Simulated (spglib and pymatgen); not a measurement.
Film: Tm2MgSe4, Fd-3m, origin choice 1 (No. 227), a = b = c = 11.4993 Å, α = β = γ = 90.00°.

Substrate: GaAs, F-43m (No. 216), a = b = c = 5.7502 Å, α = β = γ = 90.00°; face (111).

Q: How well do low-index faces of Tm2MgSe4 match GaAs (111)? Give a small common cell within about 3 % in length and 1 % in angle.

A: One answer among several that fit: lattice matching after Zur and McGill, cells up to 250 Å², about 3 % in length and 1 % in angle, strain as put on the film; geometry alone, chemistry at the interface ignored.

```csv
film face,film meshes,substrate meshes,area (Å²),side 1 (Å),side 2 (Å),angle (°),strain 1 (%),strain 2 (%)
(001),none,–,–,–,–,–,–,–
(110),none,–,–,–,–,–,–,–
(111),1,4,57.3,8.13,8.13,60.0,+0.0,+0.0
(211),none,–,–,–,–,–,–,–
```

GaAs: The structure is the DFT-relaxed one (GGA, GGA+U or r2SCAN) of Materials Project entry mp-2534.

The structure is the DFT-relaxed one (GGA, GGA+U or r2SCAN) of Materials Project entry mp-15802. Worked out with spglib and pymatgen to 0.01 Å.
